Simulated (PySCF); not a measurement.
Gas-phase reaction: 2 CCl3 + 2 C2H3 (vinyl) + 3 HCl = 3 CH3CCl3

Energies from PySCF, thermal terms from the rigid-rotor harmonic-oscillator model, ideal gas at 1 bar. † marks an energy on the PBE0/def2-TZVP geometry and frequencies. Open shells (unrestricted): CCl3 (multiplicity 2), C2H3 (vinyl) (multiplicity 2); the rest are closed-shell singlets. B3LYP is the form with VWN-RPA correlation.

PBE0/def2-QZVP† gives ΔH°(298 K) = -847 kJ.

Problem. What do BLYP/def2-TZVP†, ωB97X-V/def2-TZVP†, B3LYP/def2-TZVP† give?

Solution. BLYP/def2-TZVP†: -726 kJ; ωB97X-V/def2-TZVP†: -915 kJ; B3LYP/def2-TZVP†: -774 kJ. For scale, ΔH°(298 K) is -847 kJ at this level, -912 kJ at ωB97M-V/def2-TZVP†, and runs from -1131 to -726 kJ over the 14 levels computed.
